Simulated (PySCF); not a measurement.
Gas-phase reaction: 6 AlOF = 3 Al2O + 3 F2 + O3

Method: PySCF energies plus ideal-gas RRHO corrections (1 bar). Table values come from the NASA 1993 polynomials. After a fit of one offset per element over all species, the range-separated, M06-2X, PBE0/def2-QZVP and CCSD(T)/def2-TZVPP enthalpies, where run, lie to one side of the table for AlOF (+153 kJ/mol), Al2O (-34 kJ/mol), O3 (+19 kJ/mol): a fault of the table's entry, another state or a shared error of the levels is possible; this was not checked at source. † marks an energy on the PBE0/def2-TZVP geometry and frequencies. All species are closed-shell singlets. For this reaction the table lies outside the span of B3LYP, CCSD(T), M06-2X, MP2, PBE0, r2SCAN, ωB97M-V, ωB97X-V in their largest bases here; which side is off was not settled. Strong static correlation: O3. The table's entry may be an old estimate for AlOF, Al2O (not checked at source).

PBE0/def2-SVP† gives ΔH°(298 K) = 2007.5 kJ.

**Question.** What does HF/def2-TZVP† give, and where does the table lie?

**Answer.** HF/def2-TZVP†: 2231.7 kJ. Table: 3195.8 kJ.
